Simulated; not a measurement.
Output of an unnamed-code run (abridged):

```
WARN the atoms were moved onto the symmetric positions of the space group found under crystal.symmetry.tolerance 1.0e-5 (fractional …
WARN dft: RAYON_NUM_THREADS=1 ignored (pool sized by the plan → 1); use --threads N
Pseudopotentials: kind: paw
Pseudopotential: Hf, paw, valence charge 26
Pseudopotential: Mn, paw, valence charge 15
Pseudopotential: Ge, paw, valence charge 14
Crystal: 13 atoms, lattice volume = 182.682 Å³
Basis set: ecut = 420 eV, 3573 PW (Γ), exchange–correlation on 72×72×120 points (8 copies of the dense FFT grid, shifted against one another)
Bands: 135, of which v1, the nominal top of the filled ones, is band 100 counted from 1 (99 counted from 0)
Symmetry: 24 space group operations
Space group: P6/mmm (ITA 191), of the structure as read, at distance tolerance 5.7e-5 Å
Magnetic group: BNS 191.233 (UNI 1463), of the structure as read, at distance tolerance 5.7e-5 Å
k-points: 24 of 196
PAW frozen core: Hf, regenerated for the run's functional, and the local potential with it
PAW frozen core: Mn, regenerated for the run's functional, and the local potential with it
PAW frozen core: Ge, regenerated for the run's functional, and the local potential with it
Initial density: superposition of atomic densities (chi_scale 0.1, normalization cell, long waves kept (reshape's long-wave potential 0.22 eV rms))
Starting moments: Σ|m| = 25 μB on 7 of 13 sites
Initial wavefunctions: pseudopotential atomic-orbital guess
Eigensolver: davidson
Functional: x = pbesol(κ = 0.804, μ = 0.12345679012345678), c = pbesol(β = 0.046)
SCF iter   1: F=—  HF=-64340.292853 eV  |F-HF|=—  |Δ(HF+E_count)|=         —  Δρ=1.52e-1 (↑1.52e-1 ↓8.22e-2)  dr2=2.54e1  dr2_m=2.16e1  M=12.214 μB ∫|m|=13.390 μB  β_m=0.30  ethr=3.10e-3  ⟨swp⟩=4.9  Hψ=20104  notcnv=0  defer=138
Mixer restart at iter 1: flushing history
all-band conjugate gradients solve this SCF's bands
preconditioner: auto → Kerker (q_TF=auto, 2.770 Å⁻¹)
spin=Collinear: Kerker preconditioning applied to the charge; magnetization (m = ρ↑ − ρ↓) channel mixes plain (no charge-response kernel on spin).
SCF iter   2: F=—  HF=-64333.353743 eV  |F-HF|=—  |Δ(HF+E_count)|=    6.94e0  Δρ=7.46e-2 (↑7.46e-2 ↓6.75e-2)  dr2=1.18e1  dr2_m=7.89e0  M=12.654 μB ∫|m|=14.189 μB  β_m=0.48  ethr=3.10e-3  ⟨swp⟩=2.4  Hψ=9410  notcnv=0  defer=961
   [... lines left out ...]
SCF iter  14: F=—  HF=-64335.825418 eV  |F-HF|=—  |Δ(HF+E_count)|=   2.24e-6  Δρ=8.73e-6 (↑8.73e-6 ↓8.45e-6)  dr2=1.15e-6  dr2_m=3.07e-9  M=11.820 μB ∫|m|=13.626 μB  β_m=0.91  ethr=1.05e-9  ⟨swp⟩=2.0  Hψ=11008  notcnv=0  defer=943
SCF iter  15: F=—  HF=-64335.825418 eV  |F-HF|=—  |Δ(HF+E_count)|=   7.35e-8  Δρ=7.73e-6 (↑7.73e-6 ↓6.20e-6)  dr2=4.44e-7  dr2_m=1.37e-9  M=11.820 μB ∫|m|=13.626 μB  β_m=0.95  ethr=5.75e-10  ⟨swp⟩=2.0  Hψ=7774  notcnv=0  defer=943
SCF iter  16: F=—  HF=-64335.825418 eV  |F-HF|=—  |Δ(HF+E_count)|=   4.80e-9  Δρ=6.94e-7 (↑6.94e-7 ↓3.81e-7)  dr2=2.42e-9  dr2_m=1.34e-10  M=11.820 μB ∫|m|=13.626 μB  β_m=0.98  ethr=2.22e-10  ⟨swp⟩=2.0  Hψ=7658  notcnv=0  defer=943
SCF iter  17: F=-64335.825418 eV  HF=-64335.825418 eV  |F-HF|=2.61e-9  |Δ(HF+E_count)|=  6.48e-10  Δρ=4.46e-7 (↑3.81e-7 ↓4.46e-7)  dr2=2.01e-9  dr2_m=1.00e-11  M=11.820 μB ∫|m|=13.626 μB  ethr=1.21e-12  ⟨swp⟩=6.9  Hψ=28122  notcnv=0
SCF 1 converged in 17 iterations: F = -64335.825418 eV  dr2 = 2.01e-9
WARN: the starting moments were not kept: 1 of 7 ended reversed and 6 kept their direction, counting a site from 0.1 μB …
SCF converged after 17 iterations
Magnetization: 11.8202 μB (105.9101 up, 94.0899 down)
Absolute magnetization: 13.6299 μB (∫|ρ↑−ρ↓|, with the PAW one-centre terms)
Spin contamination: 0.4386 ħ² per cell (⟨S²⟩ above its minimum at these occupations)
Per-site moments (μB) at R_I (Å): [(-0.11673311846395626, 1.13120386726875), (2.0282136018297217, 1.035233338219868), (2.0282136018297217, 1.035233338219868), (2.028213601829719, 1.0352333382198677), (2.0282136018297185, 1.0352333382198677), [...]
Free energy (F): -64335.825418 eV
Harris-Foulkes:  -64335.825418 eV  (|F-HF|=2.61e-9)
Internal energy: -64335.793099 eV  (E = F + TS)
E sigma→0 (E₀):  -64335.809258 eV
Entropy (-TS):   -0.032318 eV (-2.486 meV/atom)
Fermi energy:    16.680620 eV
--- Per-component energies (eV) ---
  E_band       = -1529.925827
  E_kinetic    = 2949.096381
  E_local      = -27732.081216  (includes V_loc(G=0)·N_el)
  E_nonlocal   = 2742.232051
  E_hartree    = 12152.931335
  E_xc         = -1437.241830
  E_vxc        = -1541.860975  (∫ρ·V_xc dr)
  E_paw        = -26308.525097  (= ΣΔE_a)
  E_vpaw       = -2253.174671  (= ΣTr[D̂ρ^β])
  E_aug_tail   = 0.001669  (compensation charges beyond the density's cutoff)
  E_ewald      = -26709.983001
  E_core_change = 7.776611  (= ΣΔE_core)
  E_smearing   = -0.032318  (= −TS)
  E_closure    = 0.000000  (closes the sum)
   [... lines left out ...]
  max |Σ_I F_I| component: 6.01e-17 eV/Å
--- Stress (GPa, compression-positive) ---
       -5.117235      -0.000000       0.000000
       -0.000000      -5.117235       0.000000
        0.000000       0.000000      -7.224440
  P = ⅓ Tr σ = -5.8196 GPa (-58.196 kbar)
  The stress holds the Pulay correction. Without it, at fixed plane waves, as pw.x and ABINIT print it: P = -5.8624 GPa
--- Band table (eV; the first three rows and the last of 48) ---
  k-point 0 ↑: bands = ["-63.1250", "-63.1250", "-63.0686", "-63.0686", "-63.0685", "-63.0685", "-45.6963", "-32.1523", "-32.1514", "-32.1254", "-32.1226", "-32.0715", "-32.0715", "-32.0705", "-32.0705", "-32.0471", "-32.0471", "-32.0470", [...]
  k-point 1 ↑: bands = ["-63.1250", "-63.1250", "-63.0686", "-63.0686", "-63.0685", "-63.0685", "-45.6963", "-32.1522", "-32.1515", "-32.1250", "-32.1230", "-32.0713", "-32.0713", "-32.0707", "-32.0707", "-32.0471", "-32.0471", "-32.0470", [...]
  k-point 2 ↑: bands = ["-63.1250", "-63.1250", "-63.0686", "-63.0686", "-63.0686", "-63.0686", "-45.6963", "-32.1519", "-32.1519", "-32.1240", "-32.1240", "-32.0710", "-32.0710", "-32.0710", "-32.0710", "-32.0471", "-32.0471", "-32.0471", [...]
  k-point 23 ↓: bands = ["-60.8688", "-60.8688", "-60.8576", "-60.8576", "-60.8327", "-60.8327", "-45.7526", "-29.9648", "-29.9648", "-29.9004", "-29.9004", "-29.8193", "-29.8192", "-29.8085", "-29.8084", "-29.7908", "-29.7907", "-29.7846", [...]
```

The structure:

```
CELL_PARAMETERS angstrom
      5.09120     0.00000     0.00000
     -2.54560     4.40911     0.00000
      0.00000     0.00000     8.13815
ATOMIC_POSITIONS crystal
  Hf 0.00000 0.00000 0.00000
  Mn 0.00000 0.50000 0.75003
  Mn 0.00000 0.50000 0.24997
  Mn 0.50000 0.00000 0.75003
  Mn 0.50000 0.00000 0.24997
  Mn 0.50000 0.50000 0.75003
  Mn 0.50000 0.50000 0.24997
  Ge 0.00000 0.00000 0.66303
  Ge 0.00000 0.00000 0.33697
  Ge 0.33333 0.66667 0.00000
  Ge 0.66667 0.33333 0.00000
  Ge 0.66667 0.33333 0.50000
  Ge 0.33333 0.66667 0.50000
```
Moments meant for the start (each program seeds them in its own way; μB, in the order of the atoms Hf Mn Mn Mn Mn Mn Mn Ge Ge Ge Ge Ge Ge): 1.0 4.0 4.0 4.0 4.0 4.0 4.0 0.0 0.0 0.0 0.0 0.0 0.0.

Reconstruct the input of this run.

Other spellings and defaults could give the same log, and not every line can be read from it. The input that was run (DFT, PBEsol, plane waves, default PAW files made with PBE):

Input for the unnamed code:
```yaml
crystal:
  lattice:
    - [5.09120000, 0.00000000, 0.00000000]
    - [-2.54560000, 4.40910900, 0.00000000]
    - [0.00000000, 0.00000000, 8.13815000]
  atoms:
    - { symbol: Hf, position: [0.00000000, 0.00000000, 0.00000000], spin: 1.0 }
    - { symbol: Mn, position: [0.00000000, 0.50000000, 0.75003000], spin: 4.0 }
    - { symbol: Mn, position: [0.00000000, 0.50000000, 0.24997000], spin: 4.0 }
    - { symbol: Mn, position: [0.50000000, 0.00000000, 0.75003000], spin: 4.0 }
    - { symbol: Mn, position: [0.50000000, 0.00000000, 0.24997000], spin: 4.0 }
    - { symbol: Mn, position: [0.50000000, 0.50000000, 0.75003000], spin: 4.0 }
    - { symbol: Mn, position: [0.50000000, 0.50000000, 0.24997000], spin: 4.0 }
    - { symbol: Ge, position: [0.00000000, 0.00000000, 0.66303000] }
    - { symbol: Ge, position: [0.00000000, 0.00000000, 0.33697000] }
    - { symbol: Ge, position: [0.33333300, 0.66666700, 0.00000000] }
    - { symbol: Ge, position: [0.66666700, 0.33333300, 0.00000000] }
    - { symbol: Ge, position: [0.66666700, 0.33333300, 0.50000000] }
    - { symbol: Ge, position: [0.33333300, 0.66666700, 0.50000000] }
basis:
  ecutwfc: 420.0
kpoints:
  mp_grid:
    grid: [7, 7, 4]
hamiltonian:
  xc: pbesol
  pseudopotentials:
    kind: paw
magnetization:
  spin_polarized: true
scf:
  occupations:
    method: gaussian
    width: 0.1
output:
  forces: true
  eigenvalues: true
  stress: true
```

The starting cell comes from a database of computed structures (which also holds hypothetical and non-ambient phases and stackings), without a prior relaxation at this level. Spin-orbit coupling is off. The magnetic order is the one reached from the typed start; others were not searched systematically. The program warned that a starting moment was not kept. With a pressure of about -6 GPa the cell is away from its equilibrium volume at this level. The unnamed code's pressure includes its estimate of the finite-basis (Pulay) stress.

The unnamed code is a program for electronic structure.
